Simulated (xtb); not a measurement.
xtb input (GFN2-xTB):

```bash
xtb mol.xyz --gfn 2 --ohess tight --chrg -1 --uhf 0
```
mol.xyz:
```
10

Si    -0.17674719     0.73272336    -0.05019108
C     -1.75630352    -0.17113770     0.22565946
C      1.21706181    -0.58238896    -0.10721751
Br     0.21319542     2.09953073     1.71627833
Br    -0.20349335     1.95872532    -1.89281526
H     -1.99401183    -0.81957706    -0.65125843
H     -1.79175898    -0.75376874     1.12431664
H      1.02217900    -1.25454775    -0.95117213
H      1.25952381    -1.13879863     0.85820996
H      2.19227300    -0.07942218    -0.24134180
```

End of the output:

```
       5    179.65    -0.69531 ( 99.40%)    -0.67761 (  0.60%)    -0.69521
       6    191.18    -0.66081 ( 99.53%)    -0.65918 (  0.47%)    -0.66080
       7    251.92    -0.51196 ( 99.85%)    -0.57747 (  0.15%)    -0.51206
       8    278.58    -0.45986 ( 99.90%)    -0.54767 (  0.10%)    -0.45995
   ------------------------------------------------------------------------

   temp. (K)  partition function   enthalpy   heat capacity  entropy
                                   cal/mol     cal/K/mol   cal/K/mol   J/K/mol
 298.15  VIB   218.                 3631.561     20.715     22.658
         ROT  0.788E+06              888.752      2.981     29.964
         INT  0.172E+09             4520.313     23.696     52.621
         TR   0.309E+28             1481.254      4.968     42.008
         TOT                        6001.5668    28.6641    94.6290   395.9279

       T/K    H(0)-H(T)+PV         H(T)/Eh          T*S/Eh         G(T)/Eh
   ------------------------------------------------------------------------
    298.15    0.956411E-02    0.715361E-01    0.449613E-01    0.265748E-01
   ------------------------------------------------------------------------

         :::::::::::::::::::::::::::::::::::::::::::::::::::::
         ::                  THERMODYNAMIC                  ::
         :::::::::::::::::::::::::::::::::::::::::::::::::::::
         :: total free energy         -16.964054031468 Eh   ::
         ::.................................................::
         :: total energy              -16.990628864149 Eh   ::
         :: zero point energy           0.061972037813 Eh   ::
         :: G(RRHO) w/o ZPVE           -0.035397205131 Eh   ::
         :: G(RRHO) contrib.            0.026574832682 Eh   ::
         :::::::::::::::::::::::::::::::::::::::::::::::::::::

optimized geometry written to: xtbopt.xyz

           -------------------------------------------------
          | TOTAL ENERGY              -16.990628864149 Eh   |
          | TOTAL ENTHALPY            -16.919092720880 Eh   |
          | TOTAL FREE ENERGY         -16.964054031468 Eh   |
          | GRADIENT NORM               0.000539591781 Eh/α |
          | HOMO-LUMO GAP               3.909261111571 eV   |
           -------------------------------------------------

------------------------------------------------------------------------
------------------------------------------------------------------------
 total:
 SCF:
 ANC optimizer:
 analytical hessian:
```

It need not be the lowest isomer of its formula. Whether it binds its extra electron was not tested at this geometry.
